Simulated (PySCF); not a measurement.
Gas-phase reaction: C₃H₄ (allene) + H₂ = C₃H₆ (propylene)

Energies from PySCF (xtb for GFN2), thermal terms from the rigid-rotor harmonic-oscillator model, ideal gas at 1 bar. 'Table' is the NASA 1993 thermochemical table (part measured, part estimated). † marks an energy on the PBE0/def2-TZVP geometry and frequencies; other levels use their own. 6-31G* has spherical d functions here. All species are closed-shell singlets. B3LYP is the form with VWN-RPA correlation. The harmonic model lacks anharmonicity and excited electronic states, which grow with temperature; levels with a mode under 35 cm⁻¹ are left out. Internal rotation in C₃H₆ (propylene) is treated as a harmonic vibration of one conformer, which makes the entropy rough.

ΔH° and ΔS° at 298 K: table -171 kJ, -108 J/K; B3LYP/6-31G* -166 kJ, -108 J/K; GFN2-xTB -188 kJ, -109 J/K; HF/6-31G* -186 kJ, -108 J/K; HF/def2-TZVP† -172 kJ, -108 J/K.

Task: With the heat capacities included, give log10 K at 600, 1400, 1800, 2000, 2500 K for each.

Result: 
| T (K) | table | B3LYP/6-31G* | GFN2-xTB | HF/6-31G* | HF/def2-TZVP† |
|---|---|---|---|---|---|
| 600 | 9.1 | 8.6 | 10.4 | 10.4 | 9.1 |
| 1400 | 0.2 | 0.0 | 0.7 | 0.7 | 0.2 |
| 1800 | -1.3 | -1.4 | -0.9 | -0.9 | -1.2 |
| 2000 | -1.8 | -1.9 | -1.4 | -1.4 | -1.8 |
| 2500 | -2.8 | -2.8 | -2.4 | -2.4 | -2.6 |
Ten kJ in ΔG° is worth 0.87 decades in K at 600 K and 0.21 at 2500 K. Holding ΔH° and ΔS° at their 298 K values would give -2.0 (table), -2.2 (B3LYP/6-31G*), -1.8 (GFN2-xTB) at 2500 K.
